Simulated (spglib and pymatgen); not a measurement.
A powder of Ga₂FeSe₄ is tetragonal.

Simulated powder pattern, Cu Kα, λ = 1.54184 Å (kinematic, ideal powder, no thermal factors, no anomalous dispersion; the 18 strongest lines at most, above 1 %, up to 2θ = 90°):

```json
[
 {"2θ (°)": "15.42", "I/Imax (%)": "2.6"},
 {"2θ (°)": "22.34", "I/Imax (%)": "4.1"},
 {"2θ (°)": "22.80", "I/Imax (%)": "4.1"},
 {"2θ (°)": "27.64", "I/Imax (%)": "100"},
 {"2θ (°)": "32.46", "I/Imax (%)": "2.8"},
 {"2θ (°)": "36.12", "I/Imax (%)": "4.3"},
 {"2θ (°)": "38.94", "I/Imax (%)": "2.9"},
 {"2θ (°)": "45.60", "I/Imax (%)": "47"},
 {"2θ (°)": "46.57", "I/Imax (%)": "22"},
 {"2θ (°)": "53.29", "I/Imax (%)": "15"},
 {"2θ (°)": "55.01", "I/Imax (%)": "28"},
 {"2θ (°)": "64.93", "I/Imax (%)": "3.8"},
 {"2θ (°)": "67.97", "I/Imax (%)": "6.8"},
 {"2θ (°)": "73.42", "I/Imax (%)": "11"},
 {"2θ (°)": "74.87", "I/Imax (%)": "5.4"},
 {"2θ (°)": "83.61", "I/Imax (%)": "7.3"},
 {"2θ (°)": "85.71", "I/Imax (%)": "14"},
 {"2θ (°)": "88.77", "I/Imax (%)": "3.3"}
]
```

### Question
Index the lines and give the lattice centring and cell parameters.

### Answer
Centring P, a = 5.5165 Å, b = 5.5165 Å, c = 5.7449 Å, α = 90.00°, β = 90.00°, γ = 90.00°. Lines: 15.42° (001), 22.34° (101), 22.80° (110), 27.64° (111), 32.46° (200), 36.12° (201), 38.94° (112), 45.60° (202), 46.57° (220), 53.29° (113), 55.01° (311), 64.93° (004), 67.97° (400), 73.42° (313), 74.87° (331), 83.61° (224), 85.71° (422), 88.77° (115). The structure behind the pattern has space group P-42m (No. 111); the lines alone need not fix it.

Coordinates from mp-1078053 of the Materials Project (computed, not measured). Worked out with spglib and pymatgen to 0.01 Å.
